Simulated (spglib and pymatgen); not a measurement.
```cif
data_FeSb2Y6
_chemical_formula_sum 'Y6 Fe1 Sb2'
_space_group_name_H-M_alt 'P-62m'
_space_group_IT_number 189
_space_group_name_Hall 'P -6 -2'
_cell_length_a 8.23401
_cell_length_b 8.23401
_cell_length_c 4.15066
_cell_angle_alpha 90.000
_cell_angle_beta 90.000
_cell_angle_gamma 120.000
loop_
_atom_site_label
_atom_site_type_symbol
_atom_site_symmetry_multiplicity
_atom_site_Wyckoff_symbol
_atom_site_fract_x
_atom_site_fract_y
_atom_site_fract_z
_atom_site_occupancy
Y1 Y 3 f 0.23377 0.23377 0.00000 1
Y2 Y 3 g 0.60179 0.60179 0.50000 1
Fe1 Fe 1 b 0.00000 0.00000 0.50000 1
Sb1 Sb 2 c 0.33333 0.66667 0.00000 1
```

**Question.** Which lines does a powder of this crystal give with Co Kα radiation (λ = 1.79026 Å)?

**Answer.** Simulated powder pattern, Co Kα, λ = 1.79026 Å (kinematic, ideal powder, no thermal factors, no anomalous dispersion; the 30 strongest lines at most, above 1 %, up to 2θ = 90°):

```json
[
 {"2θ (°)": "24.91", "d (Å)": "4.151", "I/Imax (%)": "7.6", "hkl": "(0001)"},
 {"2θ (°)": "25.12", "d (Å)": "4.117", "I/Imax (%)": "9.4", "hkl": "(1 1 -2 0)"},
 {"2θ (°)": "35.67", "d (Å)": "2.923", "I/Imax (%)": "100", "hkl": "(1 1 -2 1)"},
 {"2θ (°)": "38.65", "d (Å)": "2.705", "I/Imax (%)": "75", "hkl": "(2 0 -2 1)"},
 {"2θ (°)": "38.79", "d (Å)": "2.695", "I/Imax (%)": "58", "hkl": "(2 1 -3 0)"},
 {"2θ (°)": "44.24", "d (Å)": "2.377", "I/Imax (%)": "37", "hkl": "(3 0 -3 0)"},
 {"2θ (°)": "46.66", "d (Å)": "2.260", "I/Imax (%)": "42", "hkl": "(2 1 -3 1)"},
 {"2θ (°)": "51.10", "d (Å)": "2.075", "I/Imax (%)": "24", "hkl": "(0002)"},
 {"2θ (°)": "51.55", "d (Å)": "2.059", "I/Imax (%)": "7.1", "hkl": "(2 2 -4 0)"},
 {"2θ (°)": "53.82", "d (Å)": "1.978", "I/Imax (%)": "6.2", "hkl": "(3 1 -4 0)"},
 {"2θ (°)": "57.77", "d (Å)": "1.853", "I/Imax (%)": "1.9", "hkl": "(1 1 -2 2)"},
 {"2θ (°)": "58.08", "d (Å)": "1.844", "I/Imax (%)": "2.1", "hkl": "(2 2 -4 1)"},
 {"2θ (°)": "60.18", "d (Å)": "1.785", "I/Imax (%)": "13", "hkl": "(3 1 -4 1)"},
 {"2θ (°)": "65.96", "d (Å)": "1.644", "I/Imax (%)": "25", "hkl": "(2 1 -3 2)"},
 {"2θ (°)": "66.25", "d (Å)": "1.638", "I/Imax (%)": "1.8", "hkl": "(4 0 -4 1)"},
 {"2θ (°)": "66.35", "d (Å)": "1.636", "I/Imax (%)": "2.1", "hkl": "(3 2 -5 0)"},
 {"2θ (°)": "69.86", "d (Å)": "1.563", "I/Imax (%)": "19", "hkl": "(3 0 -3 2)"},
 {"2θ (°)": "70.23", "d (Å)": "1.556", "I/Imax (%)": "11", "hkl": "(4 1 -5 0)"},
 {"2θ (°)": "72.05", "d (Å)": "1.522", "I/Imax (%)": "26", "hkl": "(3 2 -5 1)"},
 {"2θ (°)": "75.54", "d (Å)": "1.461", "I/Imax (%)": "4.6", "hkl": "(2 2 -4 2)"},
 {"2θ (°)": "75.81", "d (Å)": "1.457", "I/Imax (%)": "19", "hkl": "(4 1 -5 1)"},
 {"2θ (°)": "77.39", "d (Å)": "1.432", "I/Imax (%)": "4.4", "hkl": "(3 1 -4 2)"},
 {"2θ (°)": "77.75", "d (Å)": "1.426", "I/Imax (%)": "4.5", "hkl": "(5 0 -5 0)"},
 {"2θ (°)": "81.43", "d (Å)": "1.372", "I/Imax (%)": "3.8", "hkl": "(3 3 -6 0)"},
 {"2θ (°)": "83.16", "d (Å)": "1.349", "I/Imax (%)": "3.7", "hkl": "(5 0 -5 1)"},
 {"2θ (°)": "83.25", "d (Å)": "1.348", "I/Imax (%)": "4.4", "hkl": "(4 2 -6 0)"},
 {"2θ (°)": "86.08", "d (Å)": "1.311", "I/Imax (%)": "8.8", "hkl": "(1 1 -2 3)"},
 {"2θ (°)": "87.89", "d (Å)": "1.290", "I/Imax (%)": "7.6", "hkl": "(2 0 -2 3)"},
 {"2θ (°)": "88.33", "d (Å)": "1.285", "I/Imax (%)": "2.1", "hkl": "(3 2 -5 2)"},
 {"2θ (°)": "88.59", "d (Å)": "1.282", "I/Imax (%)": "8.1", "hkl": "(4 2 -6 1)"}
]
```

Coordinates from mp-11202 of the Materials Project (computed, not measured). (spglib and pymatgen; tolerance 0.01 Å.)
